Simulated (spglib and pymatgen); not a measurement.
Simulated powder pattern, Fe Kα, λ = 1.93735 Å (kinematic, ideal powder, no thermal factors, no anomalous dispersion; the 14 strongest lines at most, above 1 %, up to 2θ = 90°):

| 2θ (°) | I/Imax (%) |
|---|---|
| 13.34 | 11 |
| 26.86 | 27 |
| 26.89 | 53 |
| 38.37 | 100 |
| 38.39 | 50 |
| 47.47 | 63 |
| 55.41 | 21 |
| 62.59 | 23 |
| 62.63 | 23 |
| 62.64 | 23 |
| 69.37 | 11 |
| 69.41 | 23 |
| 88.39 | 28 |
| 88.43 | 14 |

Task: Which structure gives this pattern?
(A) SrLaB12, P4/mmm (No. 123), a = b = 4.1669 Å, c = 8.3416 Å, α = β = γ = 90.00°
(B) La(CoB)2, I4/mmm (No. 139), a = b = 3.5845 Å, c = 10.2479 Å, α = β = γ = 90.00°
(C) SrSmB12, P4/mmm (No. 123), a = b = 4.1442 Å, c = 8.2991 Å, α = β = γ = 90.00°
(D) LaB2Rh3, P6/mmm (No. 191), a = b = 5.4762 Å, c = 3.1561 Å, α = β = 90.00°, γ = 120.00°

Result: A, SrLaB12, P4/mmm (No. 123), a = b = 4.1669 Å, c = 8.3416 Å, α = β = γ = 90.00°

Other candidates: La(CoB)2, DFT-relaxed, Materials Project mp-2967; LaB2Rh3, DFT-relaxed, Materials Project mp-3465; SrSmB12, DFT-relaxed, Materials Project mp-1217758.

Structure: Materials Project mp-1218188, relaxed with DFT. (spglib and pymatgen; tolerance 0.01 Å.)
